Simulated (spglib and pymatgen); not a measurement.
Space group Cmcm (No. 63); a = 4.9593 Å, b = 4.9895 Å, c = 15.6507 Å, α = 90.00°, β = 90.00°, γ = 90.00°

```csv
atom,site,symmetry,x,y,z
Lu,8f,m..,0.0000,0.4168,0.1046
Lu,4c,m2m,0.0000,0.0895,0.7500
B,4a,2/m..,0.0000,0.0000,0.0000
C,8f,m..,0.0000,0.0953,0.5875
C,4c,m2m,0.0000,0.4024,0.2500
```

All C atoms are moved by 0.15 Å along [100], the rest is kept.

Question: Which space group has the crystal after this change?

Answer: Orthorhombic, point group mm2 (order 4, from 8), Pearson symbol oS28. Sites in one of the equivalent settings:

Space group Ama2 (No. 40); a = 15.6507 Å, b = 4.9895 Å, c = 4.9593 Å, α = β = γ = 90.00°

```tsv
atom	site	symmetry	x	y	z
Lu	8c	1	0.1046	0.4168	0.0000
Lu	4b	m..	0.7500	0.0895	0.0000
B	4a	..2	0.0000	0.0000	0.0000
C	8c	1	0.0875	0.4047	0.4698
C	4b	m..	0.7500	0.0975	0.4698
```

Coordinates from mp-10566 of the Materials Project (computed, not measured). By spglib and pymatgen, symprec 0.01 Å.
